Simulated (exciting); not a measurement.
# MgTlF3: the Mg K edge from the Bethe–Salpeter equation, part 2 of 3

Wanted: the near-edge spectrum and the bound core excitons at the Mg K edge of MgTlF3.

exciting sodium; X-ray absorption, core-level Bethe-Salpeter equation, exchange and statically screened direct term, Tamm-Dancoff, all-electron LAPW+lo LDA.

So far. Step 3 (A richer basis for the empty states): Against the first ground state the total energy moves by -6 meV an atom and the gap by -0.01 eV.

## 4. Screening, kernels and BSE for Mg atom 2

The absorber has 6 F at 2.03 Å (octahedral, site symmetry mm2).

Contents of input.xml:

```
<input>
  <title>MgTlF3</title>
  <structure speciespath="." autormt="false" epslat="1.0e-5">
    <crystal>
      <basevect>7.7044982173 0.0000000000 0.0000000000</basevect>
      <basevect>0.0000000000 5.4486570902 5.4453274758</basevect>
      <basevect>0.0000000000 -5.4486570902 5.4453274758</basevect>
    </crystal>
    <species speciesfile="Tl.xml" rmt="2.272">
      <atom coord="0.5000000000 0.9977499800 0.9977499800"/>
    </species>
    <species speciesfile="Mg.xml" rmt="2.162">
      <atom coord="0.0000000000 0.4992220600 0.4992220600"/>
    </species>
    <species speciesfile="F.xml" rmt="1.567">
      <atom coord="0.0000000000 0.4973646300 0.9982649700"/>
      <atom coord="0.0000000000 0.9982649700 0.4973646300"/>
      <atom coord="0.5000000000 0.4974076800 0.4974076800"/>
    </species>
  </structure>
  <groundstate do="skip" xctype="LDA_PW" ngridk="4 4 4" rgkmax="7" gmaxvr="14" nempty="8" swidth="0.001" maxscl="100" epsengy="1e-5"/>
  <xs xstype="BSE" ngridk="3 3 3" ngridq="3 3 3" vkloff="0.097 0.273 0.493" rgkmax="7" nempty="29" gqmax="3" lmaxapwwf="5" lmaxemat="2" broad="0.01654" tevout="true">
    <energywindow intv="45.499 47.116" points="440"/>
    <screening screentype="full" nempty="50"/>
    <BSE xas="true" xasspecies="2" xasatom="1" xasedge="K" bsetype="singlet" nstlxas="1 25"/>
    <qpointset>
      <qpoint>0 0 0</qpoint>
    </qpointset>
    <plan>
      <doonly task="xsgeneigvec"/>
      <doonly task="writepmatxs"/>
      <doonly task="scrgeneigvec"/>
      <doonly task="scrwritepmat"/>
      <doonly task="screen"/>
      <doonly task="scrcoulint"/>
      <doonly task="exccoulint"/>
    </plan>
  </xs>
</input>
```

Contents of input.xml for the last start (plan only):

```
  <plan>
    <doonly task="bse"/>
  </plan>
```

Command:

```console
> OMP_NUM_THREADS=1 mpirun -n 4 exciting
> OMP_NUM_THREADS=4 exciting
```

Numbers of over 12 decimals in the logs are rounded to 6 here.

The program printed:

```text
| EXCITING SODIUM started for task xsgeneigvec ( 301)                          =
One-shot GS runs for BSE calculations
One-shot GS runs for k+qmt/2 grids
Info(xsgeneigvec): Generating eigenvectors for Q-point      1
Info(xsgeneigvec): Generation of eigenvectors finished
| EXCITING SODIUM started for task writepmatxs ( 320)                          =
Info(writepmatxs): Momentum matrix elements finished
| EXCITING SODIUM started for task scrgeneigvec ( 401)                         =
One-shot GS runs for BSE calculations
One-shot GS runs for k+qmt/2 grids
Info(xsgeneigvec): Generating eigenvectors for Q-point      1
Using screening GS parameters.
Info(xsgeneigvec): Generation of eigenvectors finished
| EXCITING SODIUM started for task scrwritepmat ( 420)                         =
Info(writepmatxs): Momentum matrix elements finished
Info(scrwritepmat): Momentum matrix elements for screening finished
| EXCITING SODIUM started for task screen ( 430)                               =
Info(screenlauncher): Calculating screening for unshifted q-grid.
Info(screenlauncher): Number of q points:      12
Info(screenlauncher): lowest (partially)  unoccupied state:     26
Info(screenlauncher): highest (partially) occupied state  :     25
Info(screenlauncher): number of occupied states considered:   25
Info(screenlauncher): number of unoccupied states considered:   51
Info(screenlauncher): Starting loop over q-points
Info(screenlauncher): Screening for unshifted q-grid finished
Info(screenlauncher): Screening finished
| EXCITING SODIUM started for task scrcoulint ( 440)                           =
Info(scrcoulintlauncher): Setting up screened Coulomb interaction matrix W.
Info(scrcoulintlauncher): Using momentum transfer vectors from list :   1 to  1
Info(scrcoulintlauncher): Calculating screened Coulomb interaction matrix W
Info(scrcoulintlauncher): Momentum transfer list index: iqmt=  1
Info(scrcoulintlauncher): Momentum transfer: vqmtl=   0.000   0.000   0.000
Info(scrcoulintlauncher): Calculating RR block of W
Info(scrcoulint): Inspecting occupations...
Info(setranges_modxs): Number of non-reduced k-points:       27
Info(setranges_modxs): Number of states considered:       55
Info(setranges_modxs): Number of (partially) occupied states:        2
Info(setranges_modxs): Highest (partially) occupied states:       25
Info(setranges_modxs): Number of (partially) unoccupied states:       30
Info(setranges_modxs): Lowest (partially) unoccupied states:       26
Info(scrcoulint): Selecting transitions...
Info(select_transitions): Inspecting transitions in the  band interval:
  lowest occupied state:   1
  highest occupied state:   2
  lowest unoccupied state:  26
  highest unoccupied state:  50
  Opening gap with a scissor of:      0.000/H      0.000/eV
Info(select_transitions): Number of participating transitions:    1350
Info(scrcoulint): Size of file SCCLI will be about     0.014082 GB
Info(scrcoulint): Using q-grid
Info(scrcoulint): Number of reduced q-points:     12
Info(scrcoulint): Number of non-reduced q-points:     27
Info(scrcoulint): Calculating W(G1,G2,qr) fourier coefficients
Info(scrcoulint): Calculating W matrix elements
Info(scrcoulintlauncher): Screened coulomb interaction finished for iqmt=   1
| EXCITING SODIUM started for task exccoulint ( 441)                           =
Info(exccoulintlauncher): Setting up exchange interaction matrix V.
Info(exccoulintlauncher): Using momentum transfer vectors from list :   1 to  1
Info(exccoulintlauncher):Calculating exchange interaction matrix V
Info(exccoulintlauncher): Momentum transfer list index: iqmt=  1
Info(exccoulintlauncher): Momentum transfer: vqmtl=   0.000   0.000   0.000
Info(exccoulintlauncher): Calculating RR block of V
Info(exccoulint): Inspecting occupations...
Info(setranges_modxs): Number of non-reduced k-points:       27
Info(setranges_modxs): Number of states considered:       55
Info(setranges_modxs): Number of (partially) occupied states:        2
Info(setranges_modxs): Highest (partially) occupied states:       25
Info(setranges_modxs): Number of (partially) unoccupied states:       30
Info(setranges_modxs): Lowest (partially) unoccupied states:       26
Info(exccoulint): Selecting transitions...
Info(select_transitions): Inspecting transitions in the  band interval:
  lowest occupied state:   1
  highest occupied state:   2
  lowest unoccupied state:  26
  highest unoccupied state:  50
  Opening gap with a scissor of:      0.000/H      0.000/eV
Info(select_transitions): Number of participating transitions:    1350
Info(exccoulint): Size of file EXCLI will be about     0.014082 GB
Info(exccoulint): Generating plane wave matrix elements for momentum transfer iqmt=   1
  Timing (in seconds)	   :     223.463
Info(exccoulint): Generating V matrix elements
Info(exccoulint): Zeroing Coulomb potential at G+qmt index:  1
Info(exccoulintlauncher): Exchange interaction finished for iqmt=   1
| EXCITING SODIUM started for task bse ( 445)                                  =
Info(bselauncher): Init time:    1.682853
Info(bselauncher): Setting up and diagonalizing BSE Hamiltonian.
Info(bselauncher): Using momentum transfer vectors from list :   1 to  1
Info(bselauncher): Distributing qmt-points over   1 processes.
Info(bselauncher): BSE type: singlet
Info(bselauncher): Momentum transfer list index: iqmt=  1
Info(bselauncher): Momentum transfer: vqmtl=   0.000   0.000   0.000
Info(bse): Inspecting occupations...
Info(setranges_modxs): Number of non-reduced k-points:       27
Info(setranges_modxs): Number of states considered:       55
Info(setranges_modxs): Number of (partially) occupied states:        2
Info(setranges_modxs): Highest (partially) occupied states:       25
Info(setranges_modxs): Number of (partially) unoccupied states:       30
Info(setranges_modxs): Lowest (partially) unoccupied states:       26
Info(select_transitions): Inspecting transitions in the  band interval:
  lowest occupied state:   1
  highest occupied state:   2
  lowest unoccupied state:  26
  highest unoccupied state:  50
  Opening gap with a scissor of:      0.000/H      0.000/eV
Info(select_transitions): Number of participating transitions:    1350
Info(bse): Selecting transitions...
Info(bse):bsegap (eV):  1250.213867
Info(bse): Assembling BSE matrix
  RR/RA blocks of global BSE-Hamiltonian:
  Size of the Hamiltonian:    1350
  Number of k-points:      27
  Distributing matrix to   1 processes
  Local matrix shape   1350 x  1350
Info(bse): max local RAM needed for BSE matrices ~     0.027157 GB
Info(setup_bse_block): Setting up RR part of hamiltonian
Info(setup_bse_block): Singlet spin state
Info(bse): Diagonalizing RR Hamiltonian (TDA)
Info(bse): Invoking Lapack routine ZHEEVR
      1350 eigen solutions found in the interval:
         i1=       1 i2=    1350
Info(bse): Writing excition energies and oscillator strengths to text file.
Info(makespectrum_dist): Making spectrum using formula for coupling with time reversed AR basis.
Info(makespectrum_dist): Using formalism for vanishing momentum transfer.
Info(writederived): Writing quantities derived from the macroscopic dielectric function.
Info(bselauncher): Spectrum finished for iqmt=  1
Info(bselauncher): All done for BSE type singlet
```

The job ended after 8.9 min (4 MPI ranks of Arm Neoverse N1, shared host).

Wall time by task: xsgeneigvec 18 s, writepmatxs 9.9 s, scrgeneigvec 14 s, scrwritepmat 7.1 s, screen 2.4 min, scrcoulint 1.8 min, exccoulint 3.8 min, bse 4.4 s.

The Mg K spectrum of Mg atom 2 (energy from the Kohn–Sham onset, core level to the lowest empty state found on the meshes used, 1250.09 eV; the ground-state mesh sets it, and the shifted mesh has its lowest transition 0.12 eV above it; Im ε scaled to the maximum of the singlet run; cut below the end of the band set):

```
E (eV)  isotropic  ε ∥ a  ε ∥ b
  -1.5       0.02   0.02   0.02
  -1.0       0.03   0.02   0.03
  -0.5       0.05   0.05   0.05
   0.0       0.09   0.10   0.08
   0.5       0.09   0.08   0.09
   1.0       0.08   0.07   0.09
   1.5       0.08   0.09   0.08
   2.0       0.09   0.10   0.09
   2.5       0.11   0.11   0.10
   3.0       0.15   0.16   0.14
   3.5       0.27   0.29   0.27
   4.0       0.72   0.73   0.71
   4.5       0.87   0.84   0.88
   5.0       0.40   0.36   0.42
   5.5       0.27   0.30   0.26
   6.0       0.25   0.31   0.23
   6.5       0.19   0.17   0.20
   7.0       0.13   0.12   0.13
   7.5       0.09   0.10   0.09
   8.0       0.08   0.08   0.08
   8.5       0.06   0.06   0.06
   9.0       0.06   0.06   0.06
   9.5       0.06   0.07   0.06
  10.0       0.08   0.07   0.08
  10.5       0.10   0.08   0.10
  11.0       0.10   0.07   0.11
  11.5       0.11   0.09   0.12
  12.0       0.10   0.11   0.10
  12.5       0.09   0.10   0.09
  13.0       0.11   0.12   0.11
  13.5       0.12   0.16   0.10
  14.0       0.13   0.19   0.10
  14.5       0.11   0.11   0.10
  15.0       0.09   0.08   0.10
  15.5       0.09   0.07   0.10
  16.0       0.08   0.05   0.09
  16.5       0.08   0.05   0.09
  17.0       0.07   0.07   0.08
  17.5       0.07   0.06   0.07
  18.0       0.05   0.06   0.05
  18.5       0.05   0.05   0.05
```

Maxima (height): 4.3 eV (1.00) and 13.9 eV (0.13).

The Hamiltonian has 1350 rows. The lowest groups of eigenvalues and the brightest ones, on the scale above (the program counts from the shifted mesh's onset, 0.12 eV higher). Core spinors bring spin-forbidden partners, so dark means forbidden by spin or by symmetry, and the shifted mesh splits states that symmetry would keep together:

```
energy (eV)  states within 10 meV  relative strength
     -1.251                     2               dark
     -0.664                     2             0.0013
     -0.319                     4              0.023
     -0.214                     2              0.018
      0.013                     2              0.059
      0.053                     2              0.024
      4.250                     2               0.85
      4.263                     2               0.94
      4.286                     2               1.00
      4.608                     2               0.13
      4.675                     2               0.24
      5.859                     2               0.20
     13.889                     2               0.12
```

## 5. Independent particles

Changes to input.xml since step 4:

```diff
@@ -24,3 +24,3 @@
     <screening screentype="full" nempty="50"/>
-    <BSE xas="true" xasspecies="2" xasatom="1" xasedge="K" bsetype="singlet" nstlxas="1 25"/>
+    <BSE xas="true" xasspecies="2" xasatom="1" xasedge="K" bsetype="IP" nstlxas="1 25"/>
     <qpointset>
@@ -29,9 +29,3 @@
     <plan>
-      <doonly task="xsgeneigvec"/>
-      <doonly task="writepmatxs"/>
-      <doonly task="scrgeneigvec"/>
-      <doonly task="scrwritepmat"/>
-      <doonly task="screen"/>
-      <doonly task="scrcoulint"/>
-      <doonly task="exccoulint"/>
+      <doonly task="bse"/>
     </plan>
```

Command:

```console
> OMP_NUM_THREADS=4 exciting
```

The program printed:

```text
| EXCITING SODIUM started for task bse ( 445)                                  =
Info(bselauncher): Init time:    1.693349
Info(bselauncher): Setting up and diagonalizing BSE Hamiltonian.
Info(bselauncher): Using momentum transfer vectors from list :   1 to  1
Info(bselauncher): Distributing qmt-points over   1 processes.
Info(bselauncher): BSE type: IP
Info(bselauncher): Momentum transfer list index: iqmt=  1
Info(bselauncher): Momentum transfer: vqmtl=   0.000   0.000   0.000
Info(bse): Inspecting occupations...
Info(setranges_modxs): Number of non-reduced k-points:       27
[...]
highest unoccupied state:  50
  Opening gap with a scissor of:      0.000/H      0.000/eV
Info(select_transitions): Number of participating transitions:    1350
Info(bse): Selecting transitions...
Info(bse):bsegap (eV):  1250.213867
Info(bse): IP requested, nothing much to do
Info(bse): Writing excition energies and oscillator strengths to text file.
Info(makespectrum_dist): Making spectrum using formula for coupling with time reversed AR basis.
Info(makespectrum_dist): Using formalism for vanishing momentum transfer.
Info(writederived): Writing quantities derived from the macroscopic dielectric function.
Info(bselauncher): Spectrum finished for iqmt=  1
Info(bselauncher): All done for BSE type IP
```

Wall time 3 s (4 threads).

Maxima (height): 9.4 eV (0.44), 12.7 eV (0.17), 15.7 eV (0.21) and 18.3 eV (0.18). Against the singlet run the r.m.s. difference is 102 %. Moving the earlier curve by +4.9 eV leaves 50 %. The highest maximum lies at 9.4 eV (0.44), against 4.3 eV (1.00).

## 6. Exchange alone

Changes to input.xml since step 5:

```diff
@@ -24,3 +24,3 @@
     <screening screentype="full" nempty="50"/>
-    <BSE xas="true" xasspecies="2" xasatom="1" xasedge="K" bsetype="IP" nstlxas="1 25"/>
+    <BSE xas="true" xasspecies="2" xasatom="1" xasedge="K" bsetype="RPA" nstlxas="1 25"/>
     <qpointset>
```

Command:

```console
> OMP_NUM_THREADS=4 exciting
```

The program printed:

```text
| EXCITING SODIUM started for task bse ( 445)                                  =
Info(bselauncher): Init time:    1.695355
Info(bselauncher): Setting up and diagonalizing BSE Hamiltonian.
Info(bselauncher): Using momentum transfer vectors from list :   1 to  1
Info(bselauncher): Distributing qmt-points over   1 processes.
Info(bselauncher): BSE type: RPA
Info(bselauncher): Momentum transfer list index: iqmt=  1
Info(bselauncher): Momentum transfer: vqmtl=   0.000   0.000   0.000
Info(bse): Inspecting occupations...
Info(setranges_modxs): Number of non-reduced k-points:       27
[...]
Info(setup_bse_block): Setting up RR part of hamiltonian
Info(setup_bse_block): Using RPA approximation
Info(bse): Diagonalizing RR Hamiltonian (TDA)
Info(bse): Invoking Lapack routine ZHEEVR
      1350 eigen solutions found in the interval:
         i1=       1 i2=    1350
Info(bse): Writing excition energies and oscillator strengths to text file.
Info(makespectrum_dist): Making spectrum using formula for coupling with time reversed AR basis.
Info(makespectrum_dist): Using formalism for vanishing momentum transfer.
Info(writederived): Writing quantities derived from the macroscopic dielectric function.
Info(bselauncher): Spectrum finished for iqmt=  1
Info(bselauncher): All done for BSE type RPA
```

Elapsed: 6 s, on 4 threads.

Maxima (height): 9.4 eV (0.44), 12.7 eV (0.17), 15.7 eV (0.21) and 18.3 eV (0.18). The spectrum is that of the independent-particle run within 1 %.

## 7. Direct term alone

Changes to input.xml since step 6:

```diff
@@ -24,3 +24,3 @@
     <screening screentype="full" nempty="50"/>
-    <BSE xas="true" xasspecies="2" xasatom="1" xasedge="K" bsetype="RPA" nstlxas="1 25"/>
+    <BSE xas="true" xasspecies="2" xasatom="1" xasedge="K" bsetype="triplet" nstlxas="1 25"/>
     <qpointset>
```

Command:

```console
> OMP_NUM_THREADS=4 exciting
```

The program printed:

```text
| EXCITING SODIUM started for task bse ( 445)                                  =
Info(bselauncher): Init time:    1.675149
Info(bselauncher): Setting up and diagonalizing BSE Hamiltonian.
Info(bselauncher): Using momentum transfer vectors from list :   1 to  1
Info(bselauncher): Distributing qmt-points over   1 processes.
Info(bselauncher): BSE type: triplet
Info(bselauncher): Momentum transfer list index: iqmt=  1
Info(bselauncher): Momentum transfer: vqmtl=   0.000   0.000   0.000
Info(bse): Inspecting occupations...
[...]
Info(setup_bse_block): Setting up RR part of hamiltonian
Info(setup_bse_block): Triplet spin state
Info(bse): Diagonalizing RR Hamiltonian (TDA)
Info(bse): Invoking Lapack routine ZHEEVR
      1350 eigen solutions found in the interval:
         i1=       1 i2=    1350
Info(bse): Writing excition energies and oscillator strengths to text file.
Info(makespectrum_dist): Making spectrum using formula for coupling with time reversed AR basis.
Info(makespectrum_dist): Using formalism for vanishing momentum transfer.
Info(writederived): Writing quantities derived from the macroscopic dielectric function.
Info(bselauncher): Spectrum finished for iqmt=  1
Info(bselauncher): All done for BSE type triplet
```

It took 6 s on 4 threads.

Maxima (height): 4.3 eV (1.00) and 13.9 eV (0.13). The spectrum differs from the singlet run by 1 % r.m.s.

## 8. Broadening

Changed against the first singlet run: half width (eV) from 0.45 to 1.35.

Changes to input.xml since step 7:

```diff
@@ -21,6 +21,6 @@
   <groundstate do="skip" xctype="LDA_PW" ngridk="4 4 4" rgkmax="7" gmaxvr="14" nempty="8" swidth="0.001" maxscl="100" epsengy="1e-5"/>
-  <xs xstype="BSE" ngridk="3 3 3" ngridq="3 3 3" vkloff="0.097 0.273 0.493" rgkmax="7" nempty="29" gqmax="3" lmaxapwwf="5" lmaxemat="2" broad="0.01654" tevout="true">
+  <xs xstype="BSE" ngridk="3 3 3" ngridq="3 3 3" vkloff="0.097 0.273 0.493" rgkmax="7" nempty="29" gqmax="3" lmaxapwwf="5" lmaxemat="2" broad="0.04961" tevout="true">
     <energywindow intv="45.499 47.116" points="440"/>
     <screening screentype="full" nempty="50"/>
-    <BSE xas="true" xasspecies="2" xasatom="1" xasedge="K" bsetype="triplet" nstlxas="1 25"/>
+    <BSE xas="true" xasspecies="2" xasatom="1" xasedge="K" bsetype="singlet" nstlxas="1 25"/>
     <qpointset>
```

Command:

```console
> OMP_NUM_THREADS=4 exciting
```

The program printed:

```text
| EXCITING SODIUM started for task bse ( 445)                                  =
Info(bselauncher): Init time:    1.671264
Info(bselauncher): Setting up and diagonalizing BSE Hamiltonian.
Info(bselauncher): Using momentum transfer vectors from list :   1 to  1
Info(bselauncher): Distributing qmt-points over   1 processes.
Info(bselauncher): BSE type: singlet
Info(bselauncher): Momentum transfer list index: iqmt=  1
Info(bselauncher): Momentum transfer: vqmtl=   0.000   0.000   0.000
Info(bse): Inspecting occupations...
[...]
Info(setup_bse_block): Setting up RR part of hamiltonian
Info(setup_bse_block): Singlet spin state
Info(bse): Diagonalizing RR Hamiltonian (TDA)
Info(bse): Invoking Lapack routine ZHEEVR
      1350 eigen solutions found in the interval:
         i1=       1 i2=    1350
Info(bse): Writing excition energies and oscillator strengths to text file.
Info(makespectrum_dist): Making spectrum using formula for coupling with time reversed AR basis.
Info(makespectrum_dist): Using formalism for vanishing momentum transfer.
Info(writederived): Writing quantities derived from the macroscopic dielectric function.
Info(bselauncher): Spectrum finished for iqmt=  1
Info(bselauncher): All done for BSE type singlet
```

Wall time 6 s (4 threads).

The spectrum differs from the singlet run by 45 % r.m.s. The highest maximum lies at 4.4 eV (0.40), against 4.3 eV (1.00). Only the width of each line changes; the area stays. A table step wider than the lines misses their tops.

```
E (eV)  first run  this run
  -6.0       0.00      0.01
  -5.0       0.00      0.01
  -4.0       0.01      0.02
  -3.0       0.01      0.02
  -2.0       0.01      0.03
  -1.0       0.03      0.05
   0.0       0.09      0.08
   1.0       0.08      0.10
   2.0       0.09      0.14
   3.0       0.15      0.22
   4.0       0.72      0.37
   5.0       0.40      0.35
   6.0       0.25      0.24
   7.0       0.13      0.16
   8.0       0.08      0.11
   9.0       0.06      0.09
  10.0       0.08      0.09
  11.0       0.10      0.10
  12.0       0.10      0.10
  13.0       0.11      0.10
  14.0       0.13      0.10
  15.0       0.09      0.09
  16.0       0.08      0.08
  17.0       0.07      0.07
  18.0       0.05      0.06
```

(Part 2 of 3 ends here.)

[Banner, clock and machine lines of the logs are left out without a mark of their own.]

[Logs are printed without paths, hosts, clocks, repeated set-up lines and the standing remarks that a program may print on its own settings, such as how far it seeks lower states.]

[Hosts, paths, dates, database ids (printed as entryN), source tags and the programs' standing remarks are cut or masked in the printed files.]
